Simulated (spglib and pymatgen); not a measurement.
**Y$_{2}$MgGe$_{2}$ structure problem**

This cell was written in a non-standard basis with a shifted origin.

```yaml
crystal:
  lattice:
    - [6.34750, 0.94058, 5.43130]
    - [8.03832, 6.33894, -0.78748]
    - [-0.73791, 1.42317, 3.92378]
  atoms:
    - { symbol: Ge, position: [0.69671, 0.62097, 0.67738] }
    - { symbol: Ge, position: [0.18747, 0.37559, 0.18662] }
    - { symbol: Ge, position: [0.94209, 0.87559, 0.43200] }
    - { symbol: Ge, position: [0.94209, 0.12097, 0.43200] }
    - { symbol: Mg, position: [0.44209, 0.49828, 0.93200] }
    - { symbol: Mg, position: [0.44209, 0.99828, 0.93200] }
    - { symbol: Y, position: [0.94209, 0.67608, 0.93200] }
    - { symbol: Y, position: [0.94209, 0.32048, 0.93200] }
    - { symbol: Y, position: [0.29769, 0.82048, 0.57640] }
    - { symbol: Y, position: [0.58649, 0.17608, 0.28760] }
```

**Question.** Determine the space group and list the independent atoms.

**Answer.** Tetragonal, point group 4/mmm, Pearson symbol tP10; the primitive cell holds 10 atoms. Sites, in one of the equivalent choices of origin:

Space group P4/mbm (No. 127); a = b = 7.2601 Å, c = 4.2386 Å, α = β = γ = 90.00°

```
atom  site  symmetry       x       y       z
----  ----  --------  ------  ------  ------
Y       4h      m.2m  0.3222  0.1778  0.5000
Mg      2a     4/m..  0.0000  0.0000  0.0000
Ge      4g      m.2m  0.1227  0.3773  0.0000
```

The structure is the DFT-relaxed one (GGA, GGA+U or r2SCAN) of Materials Project entry mp-865747. Worked out with spglib and pymatgen to 0.01 Å.
